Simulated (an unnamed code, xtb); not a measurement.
Species: Si2H4 (charge +1, doublet). 
Structure (B3LYP-D3(BJ)/def2-TZVP (unnamed code) minimum search):
```xyz
6

Si    -1.1190    -0.0475    -0.0088
Si     1.1190     0.0475     0.0088
H     -1.9058     1.1891    -0.1020
H     -1.7996    -1.3464     0.0730
H      1.9058    -1.1891     0.1020
H      1.7996     1.3464    -0.0730
```
Charge +1, spin multiplicity 2.

Harmonic wavenumbers from GFN2-xTB (xtb, at its own minimum), cm⁻¹: 222, 247, 354, 396, 519, 555, 656, 770, 2277, 2293, 2295, 2308.

Question: Give the harmonic wavenumbers at B3LYP-D3(BJ)/def2-TZVP (unnamed code, finite differences of forces, unscaled).

Answer: 361, 366, 369, 512, 533, 605, 861, 946, 2285, 2286, 2330, 2338 cm⁻¹. Zero-point energy 19.7 kcal/mol.

Question: From these and the geometry, give the ideal-gas thermochemistry at 298.15 K and 1 atm (rigid rotor, harmonic oscillator).

Answer: Point group D2h, rotational symmetry number 4. Rotational constants 77.48, 5.993, 5.563 GHz. S(trans) 38.21, S(rot) 19.59, S(vib) 5.23, S(elec, spin only) 1.38, S 64.4 cal/(mol K). H(298) - H(0) 3.45 kcal/mol; G - E(el) 4.0 kcal/mol.
